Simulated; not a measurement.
**Refining one setting for La5Mg (P1, 6 atoms in the cell)**

```
La5Mg
1.0
    5.96859     0.00000     0.00000
    0.00000     1.86514     9.42343
    0.00000    -1.86514     9.42343
La Mg
5 1
Direct
  0.99900   0.00881   0.00342
  0.00041   0.67147   0.67478
  0.99920   0.32976   0.33540
  0.49787   0.56549   0.54882
  0.49761   0.87344   0.88318
  0.50591   0.21768   0.22107
```

Method of the run: PBEsol, default PAW files made with PBE (plane waves).

The starting cell comes from a database of computed structures (which also holds hypothetical and non-ambient phases and stackings), without a prior relaxation at this level. Its atoms were displaced at random from the sites of space group no. 38. The program's pressure includes its estimate of the finite-basis (Pulay) stress. Without a gap this mesh is coarse (it stands for a supercell whose shortest vector is 18 Å).

Held fixed: basis.ecutwfc = 420 eV; kpoints.mp_grid.grid = 3 5 5; kpoints.mp_grid.shift = 0.5 0.5 0.5; hamiltonian.xc = pbesol; hamiltonian.pseudopotentials = {kind: paw} (the program's default PAW files); scf.occupations.method = cold; scf.occupations.width = 0.272 eV.

ΔF is the free energy per atom less that of the last row (1e-12 eV).

The program starts here from atomic densities corrected by a trained network and corrects its stress for the error left by an unfinished SCF, so loose thresholds cost less than they might elsewhere.

The series runs over scf.convergence.dr2_threshold = 0.1 eV; 0.01 eV; 0.001 eV; 0.0001 eV; 1e-05 eV; 1e-06 eV; 1e-08 eV; 1e-10 eV; 1e-12 eV.

Q: From which setting on does the largest force stay within 0.005 eV/Å of the last one?

A: From scf.convergence.dr2_threshold = 0.001 eV on; the one before it is off by 0.030 eV/Å. The value it settles on is 0.151 eV/Å at this level of theory and with the other settings as held.

| scf.convergence.dr2_threshold | ΔF (meV/atom) | pressure (GPa) | largest force (eV/Å) | iterations |
|---|---|---|---|---|
| 0.1 eV | 2.9 | -1.81 | 0.201 | 2 |
| 0.01 eV | 0.60 | -1.78 | 0.181 | 3 |
| 0.001 eV | 0.04 | -1.76 | 0.151 | 4 |
| 0.0001 eV | 0.00 | -1.76 | 0.150 | 5 |
| 1e-05 eV | 0.00 | -1.76 | 0.150 | 6 |
| 1e-06 eV | 0.00 | -1.76 | 0.151 | 8 |
| 1e-08 eV | 0.00 | -1.76 | 0.151 | 9 |
| 1e-10 eV | 0.00 | -1.76 | 0.151 | 11 |
| 1e-12 eV | 0.00 | -1.76 | 0.151 | 12 |

Keys are those of the program.
